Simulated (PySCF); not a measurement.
Gas-phase reaction: 2 F₂ + 2 CH₂CHF + C₂H₆ = 6 CH₂F

Energies from PySCF, thermal terms from the rigid-rotor harmonic-oscillator model, ideal gas at 1 bar. † marks an energy on the PBE0/def2-TZVP geometry and frequencies; other levels use their own. 6-31G* has spherical d functions here. Open shells (unrestricted): CH₂F (multiplicity 2); the rest are closed-shell singlets. B3LYP is the form with VWN-RPA correlation. CH₂F: computed as isolated molecules; such fragments, hydroxides, amides, oligomers or adducts are transient or little studied in the gas. The harmonic model lacks anharmonicity and excited electronic states, which grow with temperature; levels with a mode under 35 cm⁻¹ are left out. Internal rotation in C₂H₆ is treated as a harmonic vibration of one conformer, which makes the entropy rough.

```tsv
level	ΔE electronic, kJ	ΔH°(298 K), kJ	ΔS°(298 K), J/K	ΔG°(2000 K), kJ
B3LYP/def2-TZVP†	153	113	280	-462
HF/6-31G*	-176	-217	273	-769
HF/def2-TZVP†	-234	-274	280	-849
M06-2X/def2-TZVP†	167	126	280	-448
PBE/def2-TZVP†	219	178	280	-396
r2SCAN/def2-TZVP†	117	77	280	-498
ωB97X-V/def2-TZVP†	190	149	280	-425
```
ΔH° is lowest at HF/def2-TZVP† and highest at PBE/def2-TZVP†. No reference value is set beside these.
